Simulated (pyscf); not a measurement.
Optimised with ωB97X-D3(BJ)/def2-SVP in PySCF.

Question: PBE/def2-TZVP puts the barrier of H₂B–NH–GeH₃ + HF -> F–GeH₃ + H₂B–NH₂ (four-centre exchange; singlet surface; Ge–N, F–H broken, F–Ge, H–N formed) at 16.8 kcal/mol and the reaction energy at -16.0 kcal/mol, from the separated reactants. What do PBE0-D3(BJ)/def2-TZVP, M06-2X/def2-TZVP, ωB97M-D3(BJ)/def2-TZVP give on the same structures?

Answer: PBE0-D3(BJ): ΔE‡ = 19.1 kcal/mol, ΔE = -14.1 kcal/mol; M06-2X: ΔE‡ = 19.6 kcal/mol, ΔE = -15.6 kcal/mol; ωB97M-D3(BJ): ΔE‡ = 20.6 kcal/mol, ΔE = -15.3 kcal/mol. PBE's barrier lies under all of them, by 2.2 to 3.8 kcal/mol. Its reaction energy lies under all of them, by 0.4 to 1.9 kcal/mol. On the reactant side the descent ends in a complex, 5.5 kcal/mol under the separated species and 25.8 kcal/mol under the saddle at ωB97X-D3(BJ)/def2-TZVP. The same reactants have a lower exit, to H₂N–GeH₃ + H₂B–F (barrier +9.1 kcal/mol at ωB97M-D3(BJ)/def2-TZVP, against +20.6 kcal/mol here). This is the saddle that the search found; another between the same sides may lie lower. Elements up to Kr have no core potential and no relativistic terms here.
